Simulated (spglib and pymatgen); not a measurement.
Space group Fm-3m (No. 225); a = b = c = 8.6073 Å, α = β = γ = 90.00°

```
atom  site  symmetry       x       y       z
----  ----  --------  ------  ------  ------
Ba      8c      -43m  0.2500  0.2500  0.2500
Sm      4a      m-3m  0.0000  0.0000  0.0000
Mo      4b      m-3m  0.5000  0.5000  0.5000
O      24e      4m.m  0.0000  0.0000  0.2672
```

Question: Do the factor-group analysis of the Γ-point phonons.

Answer: Point group m-3m, 10 atoms in the primitive cell, 30 modes. Γ = A1g + Eg + T1g + 2T2g + 5T1u + T2u. Acoustic: T1u. IR active: 4T1u. Raman active: A1g + Eg + 2T2g. Silent: T1g + T2u. (Labels as in phonopy's character tables, standard setting.)

The structure is the DFT-relaxed one (GGA, GGA+U or r2SCAN) of Materials Project entry mp-19258. Analysis: spglib and pymatgen, 0.01 Å.
